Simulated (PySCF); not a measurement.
CH6SiSn, neutral, multiplicity 1. Atoms are numbered in the order given.

```xyz
9

Sn     0.4034    -0.5564     0.0000
C     -1.7856    -0.9886     0.0000
H     -2.2540    -0.5322    -0.8884
H     -2.2540    -0.5322     0.8884
H     -1.9852    -2.0700     0.0000
Si    -0.1469     2.0753     0.0000
H     -0.9730     2.4229     1.2042
H     -0.9730     2.4229    -1.2042
H      1.0401     2.9874     0.0000
```

The structure is a stationary point at B3LYP-D3(BJ)/def2-SVP. The def2 effective core potentials stand for the cores of Sn; spin–orbit coupling is left out.

Level of theory: PySCF with PBE/def2-TZVPD.

Gas-phase values at a fixed geometry.

```json
{
 "total_energy": "-545.29074 hartree",
 "point_group": "Cs",
 "highest_occupied_level": "-5.24 eV",
 "lowest_empty_level": "-3.67 eV",
 "orbital_gap": "1.57 eV",
 "dipole_moment": "1.33 D",
 "quadrupole, principal values (traceless, Buckingham form, about the centre of nuclear charge)": "-5.87, -1.14, 7.01 D·Å",
 "mean_static_polarisability": "102.0 bohr³ (15.11 Å³)",
 "polarisability_principal_values": "75.0, 102.1, 128.9 bohr³"
}
```
